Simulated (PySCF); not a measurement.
Gas-phase reaction: SiCl2F2 + SiCl + 3 Cl ⇌ 2 SiCl3F

Computed with PySCF and rigid-rotor harmonic-oscillator thermochemistry at 1 bar. † marks an energy on the PBE0/def2-TZVP geometry and frequencies; other levels use their own. 6-31G* has spherical d functions here. Open shells (unrestricted): SiCl (multiplicity 2), Cl (multiplicity 2); the rest are closed-shell singlets. Spin-orbit splitting is ignored; it lowers the true energy and changes the entropy of SiCl, Cl.

PBE0/def2-TZVP gives ΔH°(298 K) = -1164 kJ.

What do ωB97M-V/def2-TZVP†, HF/6-31G*, M06-2X/def2-TZVP† give?

ωB97M-V/def2-TZVP†: -1189 kJ; HF/6-31G*: -826 kJ; M06-2X/def2-TZVP†: -1175 kJ. For scale, ΔH°(298 K) is -1164 kJ at this level, -1189 kJ at ωB97M-V/def2-TZVP†, and runs from -1346 to -826 kJ over the 20 levels computed († marks an energy on the PBE0/def2-TZVP geometry).
